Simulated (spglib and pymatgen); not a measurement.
This cell was written in a non-standard basis with a shifted origin.

```
BaRuO3
1.0
    8.44185    -2.17382     4.98780
  -10.67462     4.73613    10.01943
   13.75607    -8.35862    -6.70203
Ba O Ru
6 18 6
Direct
  0.07627   0.47442   0.49328
  0.24767   0.47442   0.65522
  0.08100   0.47442   0.15522
  0.40488   0.47442   0.83134
  0.57155   0.47442   0.33134
  0.57627   0.47442   0.99328
  0.91081   0.97991   0.32907
  0.57141   0.47442   0.16298
  0.57141   0.97991   0.66847
  0.23624   0.97991   0.16847
  0.06545   0.00689   0.52575
  0.05463   0.00689   0.02575
  0.59792   0.94194   0.46080
  0.57564   0.97991   0.82907
  0.07691   0.96892   0.65748
  0.58710   0.94194   0.96080
  0.74174   0.47442   0.66298
  0.74174   0.96892   0.15748
  0.08114   0.47442   0.32358
  0.91081   0.47442   0.82358
  0.41631   0.96892   0.31808
  0.58710   0.47442   0.49328
  0.06545   0.47442   0.99328
  0.08114   0.96892   0.81808
  0.99902   0.47442   0.90387
  0.65353   0.47442   0.58269
  0.32627   0.47442   0.24328
  0.82627   0.47442   0.74328
  0.83235   0.47442   0.40387
  0.82020   0.47442   0.08269
```

Problem. What is the symmetry of this crystal? Give space group, standard cell and sites.

Solution. Hexagonal, point group 6/mmm, Pearson symbol hP30; the primitive cell holds 30 atoms. Sites, in one of the equivalent choices of origin:

Space group P6₃/mmc (No. 194); a = b = 5.799 Å, c = 14.253 Å, α = β = 90.00°, γ = 120.00°

```
atom  site  symmetry       x       y       z
----  ----  --------  ------  ------  ------
Ba      4f       3m.  0.3333  0.6667  0.0881
Ba      2b      -6m2  0.0000  0.0000  0.2500
Ru      4f       3m.  0.6667  0.3333  0.1606
Ru      2a      -3m.  0.0000  0.0000  0.0000
O      12k       .m.  0.3297  0.1648  0.0803
O       6h       mm2  0.5108  0.0216  0.2500
```

Coordinates from mp-3598 of the Materials Project (computed, not measured). By spglib and pymatgen, symprec 0.01 Å.
